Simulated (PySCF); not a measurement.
Gas-phase reaction: GaH3.NH3 ⇌ GaH + 2 H2 + NH

Computed with PySCF and rigid-rotor harmonic-oscillator thermochemistry at 1 bar. † marks an energy on the PBE0/def2-TZVP geometry and frequencies; other levels use their own. MP2 and CCSD(T) freeze the core. Open shells (unrestricted): NH (multiplicity 3); the rest are closed-shell singlets. Ga: all electrons, no relativistic terms. Adducts (GaH3.NH3) have no counterpoise correction, and HF, PBE, BLYP, B3LYP and PBE0 lack dispersion. GaH3.NH3, GaH: computed as isolated molecules; such fragments, hydroxides, amides, oligomers or adducts are transient or little studied in the gas. MP2 isn't extrapolated to the basis-set limit; its ΔH°(298 K) is 594.7 kJ in def2-SVP and 602.3 kJ in def2-TZVPP. CCSD(T) isn't extrapolated to the basis-set limit; its ΔH°(298 K) is 554.1 kJ in def2-SVP and 563.3 kJ in def2-TZVPP. The harmonic model lacks anharmonicity and excited electronic states, which grow with temperature; levels with a mode under 35 cm⁻¹ are left out. Soft modes under 120 cm⁻¹ make the harmonic entropy rough for GaH3.NH3.

```csv
level,"ΔE electronic, kJ","ΔH°(298 K), kJ","ΔS°(298 K), J/K","ΔG°(2500 K), kJ"
BLYP/def2-TZVP†,553,500,358,-407
CCSD(T)/def2-SVP†,608,554,358,-353
CCSD(T)/def2-TZVPP†,617,563,358,-344
M06-2X/def2-TZVP†,611,557,358,-349
MP2/def2-SVP†,648,595,358,-312
PBE/def2-SVP,652,600,359,-305
PBE/def2-TZVP†,621,567,358,-339
PBE0/def2-TZVP,624,570,358,-336
LDA/def2-TZVP†,775,722,358,-185
```
ΔH° is lowest at BLYP/def2-TZVP† and highest at LDA/def2-TZVP†. No reference value is set beside these.
